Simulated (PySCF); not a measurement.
Gas-phase reaction: 2 NH₃ + 2 SiHF₂ ⇌ SiH₂(NH₂)₂ + SiF₄ + H₂

Computed with PySCF and rigid-rotor harmonic-oscillator thermochemistry at 1 bar. † marks an energy on the PBE0/def2-TZVP geometry and frequencies; other levels use their own. CCSD(T) freezes the core. 6-31G* has spherical d functions here. Open shells (unrestricted): SiHF₂ (multiplicity 2); the rest are closed-shell singlets. B3LYP is the form with VWN-RPA correlation. No R ln 2 is added for the mirror-image form of SiH₂(NH₂)₂. SiHF₂, SiH₂(NH₂)₂: computed as isolated molecules; such fragments, hydroxides, amides, oligomers or adducts are transient or little studied in the gas. CCSD(T) isn't extrapolated to the basis-set limit; its ΔH°(298 K) is -465.0 kJ in def2-SVP and -490.5 kJ in def2-TZVPP. The harmonic model lacks anharmonicity and excited electronic states, which grow with temperature; levels with a mode under 35 cm⁻¹ are left out. Internal rotation in SiH₂(NH₂)₂ is treated as a harmonic vibration of one conformer, which makes the entropy rough.

ΔH° and ΔS° at 298 K: B3LYP/6-31G* -468 kJ, -227 J/K; BLYP/def2-TZVP† -425 kJ, -225 J/K; CCSD(T)/def2-SVP† -465 kJ, -225 J/K; CCSD(T)/def2-TZVPP† -491 kJ, -225 J/K; HF/def2-TZVP† -416 kJ, -225 J/K.

Q: With the heat capacities included, give log10 K (1 bar) at 600, 1000, 1400, 1600, 1800 K from B3LYP/6-31G*, BLYP/def2-TZVP†, CCSD(T)/def2-SVP†, CCSD(T)/def2-TZVPP†, HF/def2-TZVP†.

A: 
| T (K) | B3LYP/6-31G* | BLYP/def2-TZVP† | CCSD(T)/def2-SVP† | CCSD(T)/def2-TZVPP† | HF/def2-TZVP† |
|---|---|---|---|---|---|
| 600 | 29.2 | 25.5 | 29.0 | 31.2 | 24.7 |
| 1000 | 13.4 | 11.2 | 13.3 | 14.6 | 10.7 |
| 1400 | 6.8 | 5.2 | 6.7 | 7.7 | 4.9 |
| 1600 | 4.8 | 3.4 | 4.7 | 5.6 | 3.1 |
| 1800 | 3.2 | 2.0 | 3.2 | 3.9 | 1.8 |
